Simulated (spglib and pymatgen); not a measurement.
## Ce2SeN2 in P-3m1

Space group P-3m1 (No. 164); a = 3.9286 Å, b = 3.9286 Å, c = 6.9825 Å, α = 90.00°, β = 90.00°, γ = 120.00°

```csv
atom,site,symmetry,x,y,z
Ce,2d,3m.,0.3333,0.6667,0.2969
Se,1a,-3m.,0.0000,0.0000,0.0000
N,2d,3m.,0.6667,0.3333,0.3757
```

Task: Generate every atomic position in the conventional cell.

Result: 5 atoms, in fractional coordinates:

```json
[
 {"atom": "Ce", "x": "0.3333", "y": "0.6667", "z": "0.2969"},
 {"atom": "Ce", "x": "0.6667", "y": "0.3333", "z": "0.7031"},
 {"atom": "Se", "x": "0.0000", "y": "0.0000", "z": "0.0000"},
 {"atom": "N", "x": "0.3333", "y": "0.6667", "z": "0.6243"},
 {"atom": "N", "x": "0.6667", "y": "0.3333", "z": "0.3757"}
]
```

Structure: Materials Project mp-1069558, relaxed with DFT. Worked out with spglib and pymatgen to 0.01 Å.
